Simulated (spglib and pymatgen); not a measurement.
```yaml
crystal:
  lattice:
    - [9.92328, 0.00000, 0.00000]
    - [-4.96164, 8.59381, 0.00000]
    - [0.00000, 0.00000, 7.19640]
  atoms:
    - { symbol: La, position: [0.00000, 0.73948, 0.75000] }
    - { symbol: La, position: [0.00000, 0.26052, 0.25000] }
    - { symbol: La, position: [0.26052, 0.00000, 0.25000] }
    - { symbol: La, position: [0.73948, 0.00000, 0.75000] }
    - { symbol: La, position: [0.26052, 0.26052, 0.75000] }
    - { symbol: La, position: [0.73948, 0.73948, 0.25000] }
    - { symbol: La, position: [0.66667, 0.33333, 0.50000] }
    - { symbol: La, position: [0.33333, 0.66667, 0.50000] }
    - { symbol: La, position: [0.33333, 0.66667, 0.00000] }
    - { symbol: La, position: [0.66667, 0.33333, 0.00000] }
    - { symbol: Sb, position: [0.00000, 0.00000, 0.50000] }
    - { symbol: Sb, position: [0.00000, 0.00000, 0.00000] }
    - { symbol: Pb, position: [0.00000, 0.39037, 0.75000] }
    - { symbol: Pb, position: [0.00000, 0.60963, 0.25000] }
    - { symbol: Pb, position: [0.60963, 0.00000, 0.25000] }
    - { symbol: Pb, position: [0.39037, 0.00000, 0.75000] }
    - { symbol: Pb, position: [0.60963, 0.60963, 0.75000] }
    - { symbol: Pb, position: [0.39037, 0.39037, 0.25000] }
```

Q: Compute the reciprocal basis b1, b2, b3 (a_i·b_j = 2π δ_ij).

A: rows in 1/Å:
```
0.6332  0.3656  0.0000
0.0000  0.7311  0.0000
0.0000  0.0000  0.8731
```

Zone volume 0.4042 Å⁻³.

Q: How many irreducible k-points remain of a Γ-centred 4×4×6 mesh, with time reversal?

A: 16 of 96.

The structure is the DFT-relaxed one (GGA, GGA+U or r2SCAN) of Materials Project entry mp-1211529. By spglib and pymatgen, symprec 0.01 Å.
